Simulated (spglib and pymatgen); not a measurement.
## TlNiO3: a form to analyse

```cif
data_Ni4O12Tl4
_chemical_formula_sum 'Tl4 Ni4 O12'
_space_group_name_H-M_alt 'P21/c'
_space_group_IT_number 14
_space_group_name_Hall '-P 2ybc'
_cell_length_a 5.32759
_cell_length_b 5.45750
_cell_length_c 9.35380
_cell_angle_alpha 90.000
_cell_angle_beta 124.683
_cell_angle_gamma 90.000
loop_
_atom_site_label
_atom_site_type_symbol
_atom_site_symmetry_multiplicity
_atom_site_Wyckoff_symbol
_atom_site_fract_x
_atom_site_fract_y
_atom_site_fract_z
_atom_site_occupancy
Tl1 Tl 4 e 0.23643 0.05041 0.25251 1
Ni1 Ni 2 b 0.50000 0.50000 0.50000 1
Ni2 Ni 2 c 0.00000 0.00000 0.50000 1
O1 O 4 e 0.13293 0.29043 0.43938 1
O2 O 4 e 0.75981 0.30208 0.05316 1
O3 O 4 e 0.34905 0.45179 0.24419 1
```

Problem. Compute the powder pattern for neutron radiation (λ = 1.5401 Å).

Solution. Simulated powder pattern, neutron, λ = 1.5401 Å (kinematic, ideal powder, no thermal factors, coherent scattering alone; the 30 strongest lines at most, above 1 %, up to 2θ = 90°):

```tsv
2θ (°)	I/Imax (%)	hkl
23.31	16	(-1 1 1)
32.78	22	(020)
33.04	50	(111)
33.06	51	(-1 1 3)
33.61	16	(-2 0 2)
37.53	13	(-2 1 2)
38.93	15	(102)
38.95	16	(-1 0 4)
39.37	13	(-2 1 1)
40.49	15	(022)
47.21	52	(004)
47.66	100	(-2 2 2)
53.14	14	(-1 3 1)
54.56	31	(-1 3 2)+(130)
58.67	45	(024)
58.68	21	(131)
58.69	23	(-1 3 3)
59.17	22	(202)
59.21	15	(-2 0 6)
59.72	48	(-3 1 1)
59.75	54	(-3 1 5)
68.72	16	(040)
69.32	30	(222)
69.36	32	(-2 2 6)
71.27	16	(-1 4 1)
78.64	15	(115)
78.67	16	(-1 1 7)
84.32	14	(134)
87.58	15	(044)
89.13	14	(-2 4 5)
```

Coordinates from mp-1178989 of the Materials Project (computed, not measured). Analysis: spglib and pymatgen, 0.01 Å.
